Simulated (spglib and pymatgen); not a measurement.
Space group Cm (No. 8); a = 12.425 Å, b = 3.757 Å, c = 11.367 Å, α = γ = 90.00°, β = 104.98°

| atom | site | symmetry | x | y | z |
|---|---|---|---|---|---|
| Er | 2a | m | 0.3068 | 0.0000 | 0.2035 |
| Er | 2a | m | 0.1932 | 0.5000 | 0.8015 |
| Er | 2a | m | 0.8864 | 0.0000 | 0.5681 |
| Er | 2a | m | 0.0001 | 0.0000 | 0.0054 |
| Mn | 2a | m | 0.1151 | 0.0000 | 0.4217 |
| S | 2a | m | 0.4641 | 0.5000 | 0.2234 |
| S | 2a | m | 0.0376 | 0.0000 | 0.7851 |
| S | 2a | m | 0.1605 | 0.5000 | 0.0512 |
| S | 2a | m | 0.3404 | 0.0000 | 0.9481 |
| S | 2a | m | 0.2571 | 0.0000 | 0.6410 |
| S | 2a | m | 0.2339 | 0.5000 | 0.3531 |
| S | 2a | m | 0.0047 | 0.5000 | 0.4979 |

### Question
List the strongest reflections for Cu Kα radiation (λ = 1.54184 Å).

### Answer
Simulated powder pattern, Cu Kα, λ = 1.54184 Å (kinematic, ideal powder, no thermal factors, no anomalous dispersion; the 30 strongest lines at most, above 1 %, up to 2θ = 90°):

| 2θ (°) | d (Å) | I/Imax (%) | hkl |
|---|---|---|---|
| 8.05 | 10.981 | 14 | (001) |
| 18.59 | 4.773 | 17 | (201) |
| 24.64 | 3.613 | 100 | (202) |
| 24.83 | 3.585 | 23 | (110) |
| 25.01 | 3.561 | 95 | (-2 0 3) |
| 25.53 | 3.489 | 35 | (-1 1 1) |
| 26.75 | 3.333 | 31 | (111) |
| 28.67 | 3.114 | 43 | (-1 1 2) |
| 28.74 | 3.106 | 45 | (-4 0 1) |
| 32.26 | 2.775 | 40 | (-3 1 1) |
| 32.70 | 2.739 | 48 | (310) |
| 33.90 | 2.645 | 54 | (-3 1 2) |
| 35.15 | 2.553 | 58 | (311) |
| 36.41 | 2.468 | 16 | (113) |
| 37.37 | 2.407 | 20 | (-3 1 3) |
| 39.78 | 2.266 | 25 | (-1 1 4) |
| 41.10 | 2.196 | 28 | (005) |
| 43.02 | 2.103 | 44 | (114) |
| 44.81 | 2.023 | 17 | (510) |
| 46.31 | 1.960 | 23 | (-5 1 3) |
| 47.44 | 1.916 | 19 | (511) |
| 48.31 | 1.884 | 24 | (601) |
| 48.32 | 1.884 | 23 | (-3 1 5) |
| 48.46 | 1.878 | 35 | (020) |
| 48.92 | 1.862 | 28 | (-6 0 4) |
| 55.11 | 1.667 | 23 | (222) |
| 55.29 | 1.661 | 23 | (-2 2 3) |
| 57.32 | 1.607 | 15 | (-4 2 1) |
| 70.84 | 1.330 | 15 | (621) |
| 71.32 | 1.322 | 18 | (-6 2 4) |

Structure: Materials Project mp-1225601, relaxed with DFT. (spglib and pymatgen; tolerance 0.01 Å.)
